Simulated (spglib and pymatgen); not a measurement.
Simulated powder pattern, Co Kα, λ = 1.79026 Å (kinematic, ideal powder, no thermal factors, no anomalous dispersion; the 14 strongest lines at most, above 1 %, up to 2θ = 90°):

```tsv
2θ (°)	I/Imax (%)
15.88	15
32.08	100
37.22	36
40.70	8.9
48.98	2.9
53.65	37
56.32	1.6
63.90	37
67.10	11
69.46	7.1
75.58	4.1
79.31	5.2
81.53	5.2
88.13	14
```

### Question
Pick the candidate that matches the pattern.
(A) WO3, P2₁/c (No. 14), a = 7.7189 Å, b = 7.6802 Å, c = 7.7510 Å, α = γ = 90.00°, β = 90.18°
(B) HfO2, Pbca (No. 61), a = 5.0377 Å, b = 9.9722 Å, c = 5.2024 Å, α = β = γ = 90.00°
(C) Sb2O3, Fd-3m, origin choice 1 (No. 227), a = b = c = 11.2208 Å, α = β = γ = 90.00°
(D) ZrO2, Pbca (No. 61), a = 5.0981 Å, b = 10.0931 Å, c = 5.2714 Å, α = β = γ = 90.00°

### Answer
C, Sb2O3, Fd-3m, origin choice 1 (No. 227), a = b = c = 11.2208 Å, α = β = γ = 90.00°

Other candidates: ZrO2, DFT-relaxed, Materials Project mp-1190186; WO3, DFT-relaxed, Materials Project mp-619461; HfO2, DFT-relaxed, Materials Project mp-1858.

The structure is the DFT-relaxed one (GGA, GGA+U or r2SCAN) of Materials Project entry mp-1999. By spglib and pymatgen, symprec 0.01 Å.
